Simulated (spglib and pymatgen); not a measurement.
A powder of Ba₅Bi₃ is hexagonal.

Simulated powder pattern, Cu Kα, λ = 1.54184 Å (kinematic, ideal powder, no thermal factors, no anomalous dispersion; the 18 strongest lines at most, above 1 %, up to 2θ = 90°):

| 2θ (°) | I/Imax (%) |
|---|---|
| 9.93 | 15 |
| 20.53 | 15 |
| 22.26 | 34 |
| 26.47 | 19 |
| 28.29 | 93 |
| 28.77 | 100 |
| 30.05 | 14 |
| 30.09 | 57 |
| 38.12 | 31 |
| 41.77 | 18 |
| 43.32 | 33 |
| 45.41 | 15 |
| 50.38 | 14 |
| 55.44 | 21 |
| 55.79 | 15 |
| 56.55 | 21 |
| 64.56 | 10 |
| 78.93 | 14 |

Problem. Index the lines and give the lattice centring and cell parameters.

Solution. Centring P, a = 10.289 Å, b = 10.289 Å, c = 7.989 Å, α = 90.00°, β = 90.00°, γ = 120.00°. Lines: 9.93° (1 0 -1 0), 20.53° (1 1 -2 1), 22.26° (0002), 26.47° (2 1 -3 0), 28.29° (1 1 -2 2), 28.77° (2 1 -3 1), 30.05° (2 0 -2 2), 30.09° (3 0 -3 0), 38.12° (3 1 -4 1), 41.77° (2 2 -4 2), 43.32° (2 1 -3 3), 45.41° (0004), 50.38° (3 1 -4 3), 55.44° (3 0 -3 4), 55.79° (4 2 -6 1), 56.55° (5 0 -5 2), 64.56° (2 1 -3 5), 78.93° (5 3 -8 2)+(7 0 -7 2). The structure behind the pattern has space group P6₃/mcm (No. 193); the lines alone need not fix it.

Coordinates from mp-29621 of the Materials Project (computed, not measured). By spglib and pymatgen, symprec 0.01 Å.
